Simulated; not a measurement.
An input for the program (Ga2O3 (R-3c)):

```yaml
crystal:
  lattice:
    - [2.4986991939, 1.4426246522, 4.4835497685]
    - [-2.4986991939, 1.4426246522, 4.4835497685]
    - [0.0, -2.8852493044, 4.4835497685]
  atoms:
    - { symbol: Ga, position: [0.85558558, 0.85558558, 0.85558558] }
    - { symbol: Ga, position: [0.64441442, 0.64441442, 0.64441442] }
    - { symbol: Ga, position: [0.14441442, 0.14441442, 0.14441442] }
    - { symbol: Ga, position: [0.35558558, 0.35558558, 0.35558558] }
    - { symbol: O, position: [0.75, 0.44683282, 0.05316718] }
    - { symbol: O, position: [0.44683282, 0.05316718, 0.75] }
    - { symbol: O, position: [0.05316718, 0.75, 0.44683282] }
    - { symbol: O, position: [0.25, 0.55316718, 0.94683282] }
    - { symbol: O, position: [0.94683282, 0.25, 0.55316718] }
    - { symbol: O, position: [0.55316718, 0.94683282, 0.25] }
kpoints:
  mp_grid: { grid: [2, 2, 2] }
  band_path:
    path:
      - [0.0, 0.0, 0.0]
      - [0.5, 0.5, 0.5]
      - [0.76431389, 0.23568611, 0.5]
      - [0.5, -0.23568611, 0.23568611]
      - [0.5, 0.0, 0.0]
      - [0.36784305, -0.36784305, 0.0]
      - [0.63215695, 0.0, 0.36784305]
      - [0.5, 0.0, 0.5]
      - [0.0, 0.1666666667, -0.1666666667]
    npoints: 1
hamiltonian:
  xc: hse06
scf:
  occupations: { method: fixed }
  n_extra_bands: 7
output:
  eigenvalues: true
  write_density: true
  write_potential: true
  elf: true
  volumetric_format: npy
```

```sh
dft run input.yaml --threads 3 --pin off --max-ram 92160MiB --backend cuda --events-out ev --progress --plain --runs-dir out --devices 1 --max-vram 13GiB  # rebuilt from the run's record
```

Q: Estimate wall time and host memory on 1 × NVIDIA H100 80GB HBM3 (shared by 6 runs) with 3 threads of AMD EPYC 7R13 (Zen 3), shared host.

It took 17 s; on shared hardware allow 8.3 s to 33 s. Peak host memory was 1.1 GiB. The sizes that set the cost: 1899 plane waves a state, 4 irreducible k points and 11 SCF cycles.

Exact exchange couples every pair of k points and filled bands, so it costs far more than a semilocal run.

[Paths, hosts, dates, memory and timing lines, banners, echoed tables and standing remarks are left out of the program output.]

[Logs are printed without paths, hosts, clocks, repeated set-up lines and the standing remarks that a program may print on its own settings, such as how far it seeks lower states.]

[Runs of the session that timed out or met a known fault of the program may be left out.]

[Cells called generated may have been cut or substituted from an entry of the Crystallography Open Database or the Materials Project.]

[Hosts, paths, dates, database ids (printed as entryN), source tags and the programs' standing remarks are cut or masked in the printed files.]
